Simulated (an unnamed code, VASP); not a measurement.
# Ta3S2N2: VASP beside the unnamed code, part 2 of 2

One calculation is typed for both programs; each brings its own data sets. How far apart do they land? Of the first pair: The structure shown is the start of the unnamed-code relaxation below; VASP solves that cell, so the two are compared at the walk's first step.

VASP 6.6.1 and the unnamed code.

So far: The starting structure; the unnamed code: relaxation, LDA.

## Step 3: VASP: single point, LDA, start cell, pair 1

Level of this step: LDA, zero-moment start; plane waves and PAW (S, Ta_pv, N) (VASP).

The same cell, functional (in two slightly different forms), mesh and smearing now go to VASP, with its own data sets.

Lines of VASP's logs that name or quote its potential files are left out.

Input file INCAR:

```
SYSTEM = Ta3S2N2
PREC = Accurate
ENCUT = 520
EDIFF = 1E-06
NELM = 200
ISMEAR = -1
SIGMA = 0.05
LREAL = .FALSE.
ALGO = Normal
GGA = CA
NBANDS = 38
ISPIN = 2
MAGMOM = -0 -0 0 -0 0 -0 -0
LASPH = .TRUE.
LMAXMIX = 4
LORBIT = 11
LWAVE = .FALSE.
LCHARG = .FALSE.
ISIF = 2
GGA_COMPAT = .FALSE.
KPAR = 2
```

Input file POSCAR:

```
Ta3S2N2
1.0
    3.1200000000      0.0000000000      0.0000000000
   -1.5600000000      2.7019990000      0.0000000000
    0.0000000000      0.0000000000     22.8000000000
S Ta N
2 3 2
Direct
    0.6666666050      0.3333332100      0.6710526316
    0.6666666050      0.3333332100      0.3289473684
    0.3333333950      0.6666667900      0.6052631579
    0.6666666050      0.3333332100      0.5000000000
    0.0000000000      0.0000000000      0.3947368421
    0.0000000000      0.0000000000      0.5526315789
    0.3333333950      0.6666667900      0.4473684211
```

Input file KPOINTS:

```
Automatic mesh
0
Gamma
12 12 1
0 0 0
```

The projector-augmented-wave data sets are S, Ta_pv and N (LDA family, release 64).

Started as:

```sh
$ mpirun -np 2 vasp_std
```

Numbers of over 12 decimals in the logs are rounded to 6 here.

Log:

```text
[banner, memory and clock lines left out]
running    2 mpi-ranks, on    1 nodes
 distrk:  each k-point on    1 cores,    2 groups
 distr:  one band on    1 cores,    1 groups

 POSCAR found type information on POSCAR S TaN
 POSCAR found :  3 types and       7 ions
 LDA part: xc-table for (Slater(with rela. corr.)+CA(PZ))
 , standard interpolation
 POSCAR, INCAR and KPOINTS ok, starting setup
 FFT: planning ... GRIDC
 FFT: planning ... GRID_SOFT
 FFT: planning ... GRID
 WAVECAR not read
 entering main loop
       N       E                     dE             d eps       ncg     rms          rms(c)
DAV:   1     0.477448440679E+03    0.47745E+03   -0.29209E+04  3248   0.129E+03
DAV:   2    -0.454095397831E+02   -0.52286E+03   -0.50930E+03  3530   0.352E+02
DAV:   3    -0.797090624259E+02   -0.34300E+02   -0.33692E+02  3572   0.862E+01
DAV:   4    -0.808082204923E+02   -0.10992E+01   -0.10908E+01  3800   0.155E+01
DAV:   5    -0.808380228358E+02   -0.29802E-01   -0.29764E-01  3662   0.252E+00    0.469E+01
DAV:   6    -0.738791566661E+02    0.69589E+01   -0.30569E+01  3418   0.282E+01    0.223E+01
DAV:   7    -0.735686934137E+02    0.31046E+00   -0.26956E+00  3600   0.889E+00    0.798E+00
DAV:   8    -0.735717678901E+02   -0.30745E-02   -0.18386E+00  3666   0.694E+00    0.177E+00
DAV:   9    -0.734425209394E+02    0.12925E+00   -0.46735E-01  3504   0.504E+00    0.650E-01
DAV:  10    -0.734408189351E+02    0.17020E-02   -0.20222E-02  3528   0.723E-01    0.558E-01
DAV:  11    -0.734405389880E+02    0.27995E-03   -0.53325E-03  3676   0.388E-01    0.171E-01
DAV:  12    -0.734400187218E+02    0.52027E-03   -0.24129E-03  3696   0.284E-01    0.102E-01
DAV:  13    -0.734401575262E+02   -0.13880E-03   -0.38960E-04  3318   0.846E-02    0.775E-02
DAV:  14    -0.734403467344E+02   -0.18921E-03   -0.93092E-05  3542   0.390E-02    0.373E-02
[...]
DAV:  19    -0.734408552578E+02   -0.23832E-04   -0.38673E-06  2952   0.570E-03    0.717E-03
DAV:  20    -0.734408736187E+02   -0.18361E-04   -0.20596E-06  2732   0.355E-03    0.211E-03
DAV:  21    -0.734408861736E+02   -0.12555E-04   -0.31301E-07  2408   0.157E-03    0.119E-03
DAV:  22    -0.734409065969E+02   -0.20423E-04   -0.12850E-06  2466   0.185E-03    0.258E-03
DAV:  23    -0.734409132143E+02   -0.66174E-05   -0.21565E-07  2300   0.119E-03    0.159E-03
DAV:  24    -0.734409202840E+02   -0.70697E-05   -0.45968E-07  2494   0.122E-03    0.129E-03
DAV:  25    -0.734409221375E+02   -0.18534E-05   -0.87317E-08  2310   0.702E-04    0.109E-03
DAV:  26    -0.734409222005E+02   -0.63049E-07   -0.11212E-08  1852   0.355E-04
   1 F= -.73440922E+02 E0= -.73428960E+02  d E =-.239241E-01  mag=    -0.0000
```

Parts of OUTCAR (step 3):

```text
ion  position               nearest neighbor table
   1  0.667  0.333  0.671-   3 2.34   3 2.34   3 2.34
   2  0.667  0.333  0.329-   5 2.34   5 2.34   5 2.34
   3  0.333  0.667  0.605-   6 2.16   6 2.16   6 2.16   1 2.34   1 2.34   1 2.34   4 3.00   4 3.00
                             4 3.00
   4  0.667  0.333  0.500-   7 2.16   6 2.16   6 2.16   6 2.16   7 2.16   7 2.16   3 3.00   5 3.00
                             5 3.00   5 3.00   3 3.00   3 3.00
   5  0.000  0.000  0.395-   7 2.16   7 2.16   7 2.16   2 2.34   2 2.34   2 2.34   4 3.00   4 3.00
                             4 3.00
   6  0.000  0.000  0.553-   4 2.16   4 2.16   3 2.16   3 2.16   4 2.16   3 2.16
   7  0.333  0.667  0.447-   4 2.16   5 2.16   5 2.16   5 2.16   4 2.16   4 2.16

  LATTYP: Found a hexagonal cell.
 ALAT       =     3.1200000000
 C/A-ratio  =     7.3076923077

 Subroutine GETGRP returns: Found 12 space group operations
 (whereof  6 operations were pure point group operations)

The static configuration has the point symmetry C_3v.
 The point group associated with its full space group is D_3d.

 Found     19 irreducible k-points:

   k-points           NKPTS =     19   k-points in BZ     NKDIM =     19   number of bands    NBANDS=     38

   dimension x,y,z NGX =    24 NGY =   24 NGZ =  180
   dimension x,y,z NGXF=    48 NGYF=   48 NGZF=  360

   ENCUT  =  520.0 eV  38.22 Ry    6.18 a.u.   5.80  5.80 42.39*2*pi/ulx,y,z

   NELECT =      55.0000    total number of electrons

 k-points in reciprocal lattice and weights: Automatic mesh
   0.00000000  0.00000000  0.00000000       0.007
   0.08333333  0.00000000  0.00000000       0.042
   0.16666667  0.00000000  0.00000000       0.042
   0.25000000  0.00000000  0.00000000       0.042
   0.33333333  0.00000000  0.00000000       0.042
   0.41666667  0.00000000  0.00000000       0.042
   0.50000000  0.00000000  0.00000000       0.021
   0.08333333  0.08333333  0.00000000       0.042
   0.16666667  0.08333333  0.00000000       0.083
[...]
0.33333333  0.25000000  0.00000000       0.083
   0.33333333  0.33333333  0.00000000       0.014

 average (electrostatic) potential at core
       1 -91.2553       2 -91.2553       3 -42.6856       4 -43.3112       5 -42.6856
       6 -69.1028       7 -69.1028

 E-fermi :   1.1426

 spin component 1
 k-point     1 :       0.0000    0.0000    0.0000
  band No.  band energies     occupation
    ...
     27      -0.4307      1.00000
     28       0.0407      1.00000
     29       0.9071      0.99108
     30       1.0779      0.78481
     31       1.0779      0.78481
     32       2.1563      0.00000
     33       2.7828      0.00000
     34       2.7828      0.00000
     35       3.6205      0.00000
     36       3.6205      0.00000
    ...

 k-point     2 :       0.0833    0.0000    0.0000
  band No.  band energies     occupation
    ...
     25      -1.1493      1.00000
     26      -0.3941      1.00000
     27       0.2312      1.00000
     28       0.4092      1.00000
     29       0.8960      0.99285
     30       1.2838      0.05612
     31       1.3556      0.01395
     32       2.4676      0.00000
     33       2.6622      0.00000
     34       2.8909      0.00000
    ...

 k-point     3 :       0.1667    0.0000    0.0000
  band No.  band energies     occupation
    ...
     25      -1.4255      1.00000
     26      -0.9974      1.00000
     27       0.5318      1.00000
     28       0.6345      0.99996
     29       0.9458      0.98085
     30       2.0801      0.00000
     31       2.1191      0.00000
     32       2.5171      0.00000
     33       3.0169      0.00000
     34       3.2098      0.00000
    ...

 k-point     4 :       0.2500    0.0000    0.0000
  band No.  band energies     occupation
    ...
     24      -1.8124      1.00000
     25      -1.5152      1.00000
     26      -1.4377      1.00000
     27       0.1844      1.00000
     28       1.1189      0.61667
     29       1.4384      0.00269
     30       2.5532      0.00000
     31       2.7491      0.00000
     32       2.7505      0.00000
     33       3.6522      0.00000
    ...

 k-point     5 :       0.3333    0.0000    0.0000
  band No.  band energies     occupation
    ...
     23      -2.2399      1.00000
     24      -1.8354      1.00000
     25      -1.7828      1.00000
     26      -1.5520      1.00000
     27      -0.1666      1.00000
     28       1.9866      0.00000
     29       1.9927      0.00000
     30       2.4178      0.00000
     31       3.2421      0.00000
     32       3.3888      0.00000
    ...

 k-point     6 :       0.4167    0.0000    0.0000
  band No.  band energies     occupation
    ...
     23      -2.3298      1.00000
     24      -1.8817      1.00000
     25      -1.8236      1.00000
     26      -1.5305      1.00000
     27      -0.3672      1.00000
     28       2.2203      0.00000
     29       2.7246      0.00000
     30       2.8259      0.00000
     31       3.8565      0.00000
     32       4.0469      0.00000
    ...

  Total        9.7085193      9.7085174     10.3950369      0.0000000     -0.0000000      0.0000000
  in kB       80.9261640     80.9261484     86.6486884      0.0000000     -0.0000000      0.0000000
  external PRESSURE =      82.8336669 kB  Pullay stress =       0.0000000 kB

  energy-cutoff  :      520.00
  volume of cell :      192.21
      direct lattice vectors                 reciprocal lattice vectors
     3.120000000  0.000000000  0.000000000     0.320512821  0.185048181  0.000000000
    -1.560000000  2.701999000  0.000000000     0.000000000  0.370096362  0.000000000
     0.000000000  0.000000000 22.800000000     0.000000000  0.000000000  0.043859649

 POSITION                                       TOTAL-FORCE (eV/Angst)
 -----------------------------------------------------------------------------------
      1.56000      0.90067     15.30000         0.000000      0.000000      2.425535
      1.56000      0.90067      7.50000        -0.000000     -0.000000     -2.425535
     -0.00000      1.80133     13.80000        -0.000000      0.000000     -1.588815
      1.56000      0.90067     11.40000        -0.000000      0.000000      0.000000
      0.00000      0.00000      9.00000         0.000000     -0.000000      1.588815
      0.00000      0.00000     12.60000         0.000000      0.000000     -0.349442
     -0.00000      1.80133     10.20000        -0.000000     -0.000000      0.349442
 -----------------------------------------------------------------------------------
    total drift:                               -0.000000      0.000085      0.000118

  FREE ENERGIE OF THE ION-ELECTRON SYSTEM (eV)
  ---------------------------------------------------
  free  energy   TOTEN  =       -73.4409222005 eV

  energy  without entropy=      -73.4169981096  energy(sigma->0) =      -73.42896016

 total charge
# of ion       s       p       d       tot
------------------------------------------
    1        1.356   2.460   0.000   3.816
    2        1.356   2.460   0.000   3.816
    3        0.322   6.275   2.577   9.174
    4        0.286   6.257   2.525   9.068
    5        0.322   6.275   2.577   9.174
    6        1.225   2.538   0.000   3.764
    7        1.225   2.538   0.000   3.764
--------------------------------------------------
tot          6.092  28.803   7.680  42.575

 magnetization (x)
# of ion       s       p       d       tot
------------------------------------------
    1        0.000  -0.000   0.000   0.000
    2        0.000  -0.000   0.000   0.000
    3        0.000  -0.000  -0.000  -0.000
    4       -0.000  -0.000   0.000  -0.000
    5        0.000  -0.000  -0.000  -0.000
    6        0.000  -0.000   0.000  -0.000
    7        0.000  -0.000   0.000  -0.000
--------------------------------------------------
tot          0.000  -0.000  -0.000  -0.000

[... 1 further part left out ...]
```

This run allows spin, but its moments start at zero, where symmetry between the spins tends to hold them. Its electron count is odd, so without a moment it is a metal by construction.

## Step 4: Side by side

Known differences besides the potentials themselves: the two LDA forms differ slightly; the data sets hold 61 valence electrons in the unnamed code (on its default PAW (the set named soft_2) files) and 55 in VASP; the cutoff is 420 eV in the unnamed code and 520 eV in VASP; VASP's log shows a relativistic correction to its local exchange, the unnamed code's none. Total energies have different zeros and are not compared.

Forces (eV/Å; atoms numbered as in POSCAR):

```csv
atom,"unnamed code x, y, z","VASP x, y, z"
S1,"0.000, 0.000, 2.359","0.000, 0.000, 2.426"
S2,"0.000, 0.000, -2.359","0.000, 0.000, -2.426"
Ta3,"0.000, 0.000, -1.642","0.000, 0.000, -1.589"
Ta4,"0.000, 0.000, 0.000","0.000, 0.000, 0.000"
Ta5,"0.000, 0.000, 1.642","0.000, 0.000, 1.589"
N6,"0.000, 0.000, -0.350","0.000, 0.000, -0.349"
N7,"0.000, 0.000, 0.350","0.000, 0.000, 0.349"
```

The forces differ by 26 meV/Å r.m.s., which is 2.9 % of the r.m.s. force of 0.901 eV/Å (both taken over all components). Moments aren't recorded for both runs of this pair, so they may hold unlike magnetic states. Where the cell holds vacuum, a pressure given here is an average over it and none of the material.

## Step 5: unnamed code: relaxation, LDA

This run makes the geometry at which the two programs are then compared.

The structure compared here is the end of the unnamed-code relaxation.

This is the run of step 2 again, met here at its other cell.

## Step 6: VASP: single point, LDA, cell relaxed in part, pair 2

The same cell, functional (in two slightly different forms), mesh and smearing now go to VASP, with its own data sets.

Edit INCAR of step 3 so:

```diff
@@ -2,3 +2,3 @@
 PREC = Accurate
-ENCUT = 520
+ENCUT = 600
 EDIFF = 1E-06
```

Input file POSCAR:

```
Ta3S2N2
1.0
    3.1777929271      0.0000000000      0.0000000000
   -1.5888964636      2.7520494028      0.0000000000
    0.0000000000      0.0000000000     22.8000000000
S Ta N
2 3 2
Direct
    0.6666666667      0.3333333333      0.6747625078
    0.6666666667      0.3333333333      0.3252374922
    0.3333333333      0.6666666667      0.6048674058
    0.6666666667      0.3333333333      0.5000000000
    0.0000000000      0.0000000000      0.3951325942
    0.0000000000      0.0000000000      0.5520855750
    0.3333333333      0.6666666667      0.4479144250
```

KPOINTS is that of step 3.

Started as:

```sh
$ mpirun -np 2 vasp_std
```

Log:

```text
[... set-up lines as in an earlier step ...]
 entering main loop
       N       E                     dE             d eps       ncg     rms          rms(c)
DAV:   1     0.509269547451E+03    0.50927E+03   -0.30647E+04  3208   0.143E+03
DAV:   2    -0.424815030185E+02   -0.55175E+03   -0.53840E+03  3528   0.367E+02
DAV:   4    -0.812362161683E+02   -0.12361E+01   -0.12260E+01  3792   0.165E+01
DAV:   5    -0.812737030052E+02   -0.37487E-01   -0.37449E-01  3708   0.281E+00    0.420E+01
[...]
DAV:  24    -0.738469366809E+02   -0.61498E-05   -0.26770E-07  2414   0.126E-03    0.644E-04
DAV:  25    -0.738469397504E+02   -0.30696E-05   -0.16818E-07  2396   0.806E-04    0.173E-03
DAV:  26    -0.738469404855E+02   -0.73510E-06   -0.34964E-08  2092   0.566E-04
   1 F= -.73846940E+02 E0= -.73836931E+02  d E =-.200188E-01  mag=    -0.0000
```

From OUTCAR (step 6):

```text
  Total        0.6115526      0.6115526      0.5929334     -0.0000000      0.0000000     -0.0000000
  in kB        4.9139163      4.9139163      4.7643081     -0.0000000      0.0000000     -0.0000000
  external PRESSURE =       4.8640469 kB  Pullay stress =       0.0000000 kB

 POSITION                                       TOTAL-FORCE (eV/Angst)
 -----------------------------------------------------------------------------------
      1.58890      0.91735     15.38459        -0.000000     -0.000000      0.049538
      1.58890      0.91735      7.41541         0.000000      0.000000     -0.049538
     -0.00000      1.83470     13.79098        -0.000000      0.000000      0.047065
      1.58890      0.91735     11.40000        -0.000000      0.000000     -0.000000
      0.00000      0.00000      9.00902         0.000000     -0.000000     -0.047065
      0.00000      0.00000     12.58755        -0.000000      0.000000      0.013276
     -0.00000      1.83470     10.21245         0.000000     -0.000000     -0.013276
 -----------------------------------------------------------------------------------
    total drift:                               -0.000000      0.000000      0.000014

  FREE ENERGIE OF THE ION-ELECTRON SYSTEM (eV)
  ---------------------------------------------------
  free  energy   TOTEN  =       -73.8469404855 eV

  energy  without entropy=      -73.8269217102  energy(sigma->0) =      -73.83693110

 magnetization (x)
# of ion       s       p       d       tot
------------------------------------------
    1        0.000  -0.000   0.000  -0.000
    2        0.000  -0.000   0.000  -0.000
    3       -0.000  -0.000  -0.000  -0.000
    4        0.000   0.000  -0.000  -0.000
    5       -0.000  -0.000  -0.000  -0.000
    6       -0.000  -0.000   0.000  -0.000
    7       -0.000  -0.000   0.000  -0.000
--------------------------------------------------
tot         -0.000  -0.000  -0.000  -0.000

[... 1 part as in an earlier step ...]

[... 2 further parts left out ...]
[key lines of the parts left out:]
E-fermi :   0.9100
```

## Step 7: Side by side

What differs besides the data sets and the points named for the pairs above, as far as they apply: the data sets hold 61 valence electrons in the unnamed code (on its default PAW (the set named soft_2) files) and 55 in VASP; the cutoff is 420 eV in the unnamed code and 600 eV in VASP; the unnamed code's pressure holds a Pulay correction, VASP's none. Total energies have different zeros and are not compared.

Both answers:

```csv
quantity,unnamed code,VASP,difference
pressure (GPa),0.00,0.49,-0.48
```

Forces (eV/Å; atoms numbered as in POSCAR):

```csv
atom,"unnamed code x, y, z","VASP x, y, z"
S1,"0.000, 0.000, -0.001","0.000, 0.000, 0.050"
S2,"0.000, 0.000, 0.001","0.000, 0.000, -0.050"
Ta3,"0.000, 0.000, -0.009","0.000, 0.000, 0.047"
Ta4,"0.000, 0.000, 0.000","0.000, 0.000, 0.000"
Ta5,"0.000, 0.000, 0.009","0.000, 0.000, -0.047"
N6,"0.000, 0.000, 0.008","0.000, 0.000, 0.013"
N7,"0.000, 0.000, -0.008","0.000, 0.000, -0.013"
```

The forces differ by 23 meV/Å r.m.s., where the r.m.s. force is 0.004 eV/Å in the unnamed code and 0.021 eV/Å in VASP: the atoms lie near their places of rest in the unnamed code, so a percentage would say little (all taken over all components). Where the cell holds vacuum, a pressure given here is an average over it and none of the material.

## Step 8: Summary of results

```json
{
 "r.m.s. force difference (single point, LDA, start cell, pair 1)": "2.9 % of the r.m.s. force",
 "r.m.s. force difference (single point, LDA, cell relaxed in part, pair 2)": "23 meV/Å"
}
```

**Reading.** The r.m.s. force difference is 23 meV/Å (single point, LDA, cell relaxed in part, pair 2), beyond the 12 meV/Å picked in this series as the mark of a large difference. The data sets hold unlike numbers of valence electrons (61 in the unnamed code and 55 in VASP), so part of the differences may come from the potentials. What causes the difference of the single point, LDA, cell relaxed in part, pair 2 pair stays open here. Such differences can come from data sets, numerical settings and the points named under the comparisons, not from the functional's error against experiment.

[Lines on the potential files, build, host, timing and source positions are cut from VASP's logs without a mark.]

[Logs are printed without paths, hosts, clocks, repeated set-up lines and the standing remarks that a program may print on its own settings, such as how far it seeks lower states.]

[Hosts, paths, dates, database ids (printed as entryN), source tags and the programs' standing remarks are cut or masked in the printed files.]

[VASP runs that did not converge can be left out without a line of their own.]
